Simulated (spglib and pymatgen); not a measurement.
The cell below is in an arbitrary setting: basis, origin, orientation and order of atoms are not standard.

```cif
data_Cs2F6NaPb
_chemical_formula_sum 'Cs2 F6 Na1 Pb1'
_space_group_name_H-M_alt 'P 1'
_space_group_IT_number 1
_cell_length_a 6.58478
_cell_length_b 16.12932
_cell_length_c 6.58478
_cell_angle_alpha 90.000
_cell_angle_beta 120.000
_cell_angle_gamma 144.736
loop_
_space_group_symop_operation_xyz
  'x, y, z'
loop_
_atom_site_label
_atom_site_type_symbol
_atom_site_fract_x
_atom_site_fract_y
_atom_site_fract_z
_atom_site_occupancy
Cs1 Cs 0.30298 0.23943 0.17250 1
Cs2 Cs 0.30298 0.73943 0.17250 1
F1 F 0.79328 0.73458 0.17250 1
F2 F 0.81268 0.24428 0.17250 1
F3 F 0.79328 0.73458 0.66280 1
F4 F 0.28358 0.73458 0.66280 1
F5 F 0.81268 0.24428 0.68220 1
F6 F 0.32238 0.24428 0.68220 1
Na1 Na 0.30298 0.98943 0.17250 1
Pb1 Pb 0.30298 0.48943 0.17250 1
```

### Question
Reduce this cell to its standard setting and name the space group.

### Answer
Cubic, point group m-3m, Pearson symbol cF40; the primitive cell holds 10 atoms. Sites, in one of the equivalent choices of origin:

Space group Fm-3m (No. 225); a = 9.312 Å, b = 9.312 Å, c = 9.312 Å, α = 90.00°, β = 90.00°, γ = 90.00°

```
atom  site  symmetry       x       y       z
----  ----  --------  ------  ------  ------
Cs      8c      -43m  0.2500  0.2500  0.2500
Na      4b      m-3m  0.5000  0.5000  0.5000
Pb      4a      m-3m  0.0000  0.0000  0.0000
F      24e      4m.m  0.0000  0.0000  0.2451
```

The structure is the DFT-relaxed one (GGA, GGA+U or r2SCAN) of Materials Project entry mp-989556. Analysis: spglib and pymatgen, 0.01 Å.
